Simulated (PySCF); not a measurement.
Gas-phase reaction: Mo2O6 + O2 + 4 H ⇌ 2 MoO2(OH)2

Method: PySCF energies (xtb for GFN2) plus ideal-gas RRHO corrections (1 bar). † marks an energy on the PBE0/def2-TZVP geometry and frequencies; other levels use their own. MP2 freezes the core. Open shells (unrestricted): O2 (multiplicity 3), H (multiplicity 2); the rest are closed-shell singlets. GFN2 has no spin-polarisation term. B3LYP is the form with VWN-RPA correlation. Mo: scalar-relativistic def2 core potential, no spin-orbit coupling. No R ln 2 is added for the mirror-image form of MoO2(OH)2. MP2 isn't extrapolated to the basis-set limit; its ΔH°(298 K) is -1287.3 kJ in def2-SVP and -1375.7 kJ in def2-TZVPP. The harmonic model lacks anharmonicity and excited electronic states, which grow with temperature; levels with a mode under 35 cm⁻¹ are left out. Soft modes under 120 cm⁻¹ make the harmonic entropy rough for Mo2O6. Warning, point group unlike the PBE0 one: MoO2(OH)2 (GFN2-xTB).

```tsv
level	ΔE electronic, kJ	ΔH°(298 K), kJ	ΔS°(298 K), J/K	ΔG°(2000 K), kJ
B3LYP/def2-TZVP†	-1523	-1434	-386	-613
BLYP/def2-TZVP†	-1484	-1395	-386	-574
GFN2-xTB	-1987	-1907	-399	-1063
HF/def2-TZVP†	-1282	-1193	-386	-372
M06-2X/def2-TZVP†	-1536	-1447	-386	-626
MP2/def2-SVP†	-1376	-1287	-386	-466
MP2/def2-TZVPP†	-1465	-1376	-386	-555
PBE0/def2-TZVP	-1484	-1395	-386	-574
LDA/def2-TZVP†	-1622	-1533	-386	-712
ωB97M-V/def2-TZVP†	-1529	-1440	-386	-619
ωB97X-V/def2-TZVP†	-1503	-1413	-386	-592
```
ΔH° is lowest at GFN2-xTB and highest at HF/def2-TZVP†. No reference value is set beside these.
